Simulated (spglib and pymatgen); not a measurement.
## NaMnPO₄: a form to analyse

Space group Pnma (No. 62); a = 10.6457 Å, b = 6.4079 Å, c = 5.0649 Å, α = β = γ = 90.00°

```
atom  site  symmetry       x       y       z
----  ----  --------  ------  ------  ------
Na      4b        -1  0.0000  0.0000  0.5000
Mn      4c       .m.  0.2170  0.2500  0.0162
P       4c       .m.  0.1041  0.7500  0.0701
O       8d         1  0.1719  0.5571  0.1998
O       4c       .m.  0.0351  0.2500  0.8344
O       4c       .m.  0.3874  0.2500  0.2659
```

Question: List the spots of the zero-order Laue zone for the beam along [001].

Answer: one of each Friedel pair, out to 0.62 1/Å (kinematic intensities, thin crystal, no double diffraction; above 0.5 % of the strongest):

```json
[
 {"hkl": "200", "g (1/Å)": "0.188", "d (Å)": "5.323", "I (%)": "2.7"},
 {"hkl": "210", "g (1/Å)": "0.244", "d (Å)": "4.094", "I (%)": "28"},
 {"hkl": "2 -1 0", "g (1/Å)": "0.244", "d (Å)": "4.094", "I (%)": "28"},
 {"hkl": "020", "g (1/Å)": "0.312", "d (Å)": "3.204", "I (%)": "83"},
 {"hkl": "220", "g (1/Å)": "0.364", "d (Å)": "2.745", "I (%)": "5.2"},
 {"hkl": "2 -2 0", "g (1/Å)": "0.364", "d (Å)": "2.745", "I (%)": "5.2"},
 {"hkl": "410", "g (1/Å)": "0.407", "d (Å)": "2.458", "I (%)": "11"},
 {"hkl": "4 -1 0", "g (1/Å)": "0.407", "d (Å)": "2.458", "I (%)": "11"},
 {"hkl": "420", "g (1/Å)": "0.488", "d (Å)": "2.047", "I (%)": "1.6"},
 {"hkl": "4 -2 0", "g (1/Å)": "0.488", "d (Å)": "2.047", "I (%)": "1.6"},
 {"hkl": "600", "g (1/Å)": "0.564", "d (Å)": "1.774", "I (%)": "1.7"},
 {"hkl": "610", "g (1/Å)": "0.585", "d (Å)": "1.710", "I (%)": "56"},
 {"hkl": "6 -1 0", "g (1/Å)": "0.585", "d (Å)": "1.710", "I (%)": "56"},
 {"hkl": "430", "g (1/Å)": "0.600", "d (Å)": "1.666", "I (%)": "28"},
 {"hkl": "4 -3 0", "g (1/Å)": "0.600", "d (Å)": "1.666", "I (%)": "28"},
 {"hkl": "040", "g (1/Å)": "0.624", "d (Å)": "1.602", "I (%)": "100"}
]
```

The structure is the DFT-relaxed one (GGA, GGA+U or r2SCAN) of Materials Project entry mp-775855. Worked out with spglib and pymatgen to 0.01 Å.
